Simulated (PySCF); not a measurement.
Gas-phase reaction: 2 SiH₃Cl + C₃H₆ (cyclic) → CH₃SiHCl₂ + 4 H + H₃SiCCH

Energies from PySCF, thermal terms from the rigid-rotor harmonic-oscillator model, ideal gas at 1 bar. † marks an energy on the PBE0/def2-TZVP geometry and frequencies; other levels use their own. MP2 and CCSD(T) freeze the core. 6-31G* has spherical d functions here. Open shells (unrestricted): H (multiplicity 2); the rest are closed-shell singlets. B3LYP is the form with VWN-RPA correlation. MP2 isn't extrapolated to the basis-set limit. CCSD(T) isn't extrapolated to the basis-set limit.

```csv
level,"ΔH°(298 K), kJ"
B3LYP/6-31G*,(withheld)
B3LYP/def2-TZVP†,(withheld)
CCSD(T)/def2-TZVPP†,934
MP2/def2-SVP†,874
PBE/def2-SVP,937
PBE/def2-TZVP†,923
PBE0/def2-QZVP†,(withheld)
LDA/def2-TZVP†,1036
ωB97M-V/def2-TZVP†,942
ωB97X-V/def2-TZVP†,(withheld)
```

What belongs in the gaps?


- B3LYP/6-31G*, ΔH°(298 K), kJ: 974
- B3LYP/def2-TZVP†, ΔH°(298 K), kJ: 952
- PBE0/def2-QZVP†, ΔH°(298 K), kJ: 944
- ωB97X-V/def2-TZVP†, ΔH°(298 K), kJ: 959
